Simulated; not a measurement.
composition Cu11Sn, cell Cu44Sn4, brought to this temperature after a much hotter stage [in the run: it was liquid; mean temperature 1534 K (target 1500 K); density 7.51 g/cm³, volume +8 % from the start cell's; mean pressure 0.9 GPa against a target of 0; one k-point, which a denser mesh shifts by 0.1 GPa in pressure and 0.05 eV/Å in forces]. The atoms began on random sites, so units and networks may differ from a laboratory melt's.

**Question.** Sketch as numbers the mass-weighted velocity spectrum (vibrational or phonon density of states, unit area over THz) that PBE gives.

**Answer.** 
| f (THz) | total | Cu | Sn |
|---|---|---|---|
| 0.2 | 0.11 | 0.099 | 0.014 |
| 0.8 | 0.12 | 0.11 | 0.015 |
| 1.3 | 0.13 | 0.12 | 0.016 |
| 1.9 | 0.14 | 0.13 | 0.014 |
| 2.5 | 0.15 | 0.13 | 0.012 |
| 3.0 | 0.15 | 0.13 | 0.015 |
| 3.6 | 0.14 | 0.13 | 0.011 |
| 4.1 | 0.15 | 0.14 | 0.011 |
| 4.7 | 0.15 | 0.14 | 0.012 |
| 5.3 | 0.12 | 0.11 | 0.006 |
| 5.8 | 0.11 | 0.11 | 0.005 |
| 6.4 | 0.084 | 0.080 | 0.004 |
| 7.0 | 0.066 | 0.064 | 0.002 |
| 7.5 | 0.049 | 0.047 | 0.002 |
| 8.1 | 0.033 | 0.032 | 0.001 |
| 8.6 | 0.023 | 0.022 | 0.001 |
| 9.2 | 0.015 | 0.014 | 0.001 |
| 9.8 | 0.010 | 0.010 | 0.000 |
| 10.3 | 0.008 | 0.008 | 0.000 |
| 10.9 | 0.006 | 0.006 | 0.000 |
| 11.4 | 0.005 | 0.004 | 0.000 |
| 12.0 | 0.003 | 0.003 | 0.000 |
| 12.6 | 0.003 | 0.003 | 0.000 |
| 13.1 | 0.002 | 0.002 | 0.000 |
| 13.7 | 0.002 | 0.001 | 0.000 |
Each row is the mean over a bin 0.6 THz wide; the run resolves 0.5 THz.
